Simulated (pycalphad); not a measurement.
Effect of Sn content in Al-Sn

All values are pycalphad results on the COST 507 light-alloy database (1999) (1 atm), not direct measurements. The database dates from 1999; later assessments differ in places, in temperatures and in the compounds included. Amounts are mole fractions of atoms.

Question: One of these alloys has its liquidus at 376 °C, its solidus at 229 °C, and holds liquid 0.98, fcc 0.02 at 352 °C. Which?
(A) Al-15.1Sn (at.%)
(B) Al-30.2Sn (at.%)
(C) Al-7.55Sn (at.%)
(D) Al-45.3Sn (at.%)
(E) Al-60.4Sn (at.%)
(F) Al-90.6Sn (at.%)

Answer: F, Al-90.6Sn (at.%). The others: Al-7.55Sn (at.%), liquidus 623, solidus 229; Al-15.1Sn (at.%), liquidus 604, solidus 229; Al-30.2Sn (at.%), liquidus 590, solidus 229; Al-45.3Sn (at.%), liquidus 578, solidus 229; Al-60.4Sn (at.%), liquidus 548, solidus 229
